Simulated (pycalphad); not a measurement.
**Effect of Mg content in Al-Mg-Mn**

Source of the numbers: pycalphad with the COST 507 light-alloy database (1999); pressure 1 atm. The data set is of 1999 and partly superseded. Phase fractions are per mole of atoms.

```
alloy                      liquidus (K)  first solid  solidus (K)                          phases at 625 K
-------------------------  ------------  -----------  -----------  ---------------------------------------
Al-1.166Mg-16.37Mn (wt.%)          1151        AL4MN          880                  AL6MN 0.61, FCC_A1 0.39
Al-2.343Mg-16.39Mn (wt.%)          1151        AL4MN          827                  AL6MN 0.61, FCC_A1 0.39
Al-7.066Mg-16.48Mn (wt.%)          1150      AL11MN4          741  AL6MN 0.61, FCC_A1 0.23, ALMG_BETA 0.16
Al-9.446Mg-16.52Mn (wt.%)          1157      AL11MN4          741  AL6MN 0.61, ALMG_BETA 0.26, FCC_A1 0.13
```

Database names, with the compositions (at.%) that they take in these runs: AL4MN: Al 80 Mn 20; AL6MN: Al 86 Mn 14; ALMG_BETA: Al 61 Mg 39; AL11MN4: Al 73 Mn 27. FCC_A1 is fcc.
